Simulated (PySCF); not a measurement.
Gas-phase reaction: TaF5 + O2 ⇌ TaOF3 + F2O

Computed with PySCF (xtb for GFN2) and rigid-rotor harmonic-oscillator thermochemistry at 1 bar. † marks an energy on the PBE0/def2-TZVP geometry and frequencies; other levels use their own. MP2 and CCSD(T) freeze the core. Open shells (unrestricted): O2 (multiplicity 3); the rest are closed-shell singlets. GFN2 has no spin-polarisation term. B3LYP is the form with VWN-RPA correlation. Ta: scalar-relativistic def2 core potential, no spin-orbit coupling. TaOF3: computed as isolated molecules; such fragments, hydroxides, amides, oligomers or adducts are transient or little studied in the gas. MP2 isn't extrapolated to the basis-set limit. CCSD(T) isn't extrapolated to the basis-set limit. Warning, large T1 diagnostic: TaOF3 (CCSD(T)/def2-SVP†).

```json
[
 {"level": "B3LYP/def2-TZVP†", "ΔH°(298 K), kJ": "495"},
 {"level": "CCSD(T)/def2-SVP†", "ΔH°(298 K), kJ": "524"},
 {"level": "CCSD(T)/def2-TZVPP†", "ΔH°(298 K), kJ": "494"},
 {"level": "GFN2-xTB", "ΔH°(298 K), kJ": "396"},
 {"level": "MP2/def2-TZVPP†", "ΔH°(298 K), kJ": "(withheld)"},
 {"level": "PBE0/def2-TZVP", "ΔH°(298 K), kJ": "501"},
 {"level": "r2SCAN/def2-TZVP†", "ΔH°(298 K), kJ": "(withheld)"},
 {"level": "LDA/def2-TZVP†", "ΔH°(298 K), kJ": "460"},
 {"level": "ωB97M-V/def2-TZVP†", "ΔH°(298 K), kJ": "(withheld)"},
 {"level": "ωB97X-V/def2-TZVP†", "ΔH°(298 K), kJ": "(withheld)"}
]
```

Fill in the missing entries.


- MP2/def2-TZVPP†, ΔH°(298 K), kJ: 488
- r2SCAN/def2-TZVP†, ΔH°(298 K), kJ: 508
- ωB97M-V/def2-TZVP†, ΔH°(298 K), kJ: 498
- ωB97X-V/def2-TZVP†, ΔH°(298 K), kJ: 508
